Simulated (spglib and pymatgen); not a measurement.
Space group Pm-3m (No. 221); a = b = c = 4.1920 Å, α = β = γ = 90.00°

| atom | site | symmetry | x | y | z |
|---|---|---|---|---|---|
| Tm | 1a | m-3m | 0.0000 | 0.0000 | 0.0000 |
| Al | 3c | 4/mm.m | 0.0000 | 0.5000 | 0.5000 |

The cell is strained by -2 % along [001]; perpendicular directions and fractional coordinates are kept.

Problem. What space group results, and how do the sites split?

Solution. Tetragonal, point group 4/mmm (order 16, from 48), Pearson symbol tP4. Geometry alone; nothing is said of energy. Sites in one of the equivalent settings:

Space group P4/mmm (No. 123); a = 4.1920 Å, b = 4.1920 Å, c = 4.1082 Å, α = 90.00°, β = 90.00°, γ = 90.00°

```tsv
atom	site	symmetry	x	y	z
Tm	1a	4/mmm	0.0000	0.0000	0.0000
Al	2e	mmm.	0.0000	0.5000	0.5000
Al	1c	4/mmm	0.5000	0.5000	0.0000
```

Coordinates from mp-768 of the Materials Project (computed, not measured). Worked out with spglib and pymatgen to 0.01 Å.
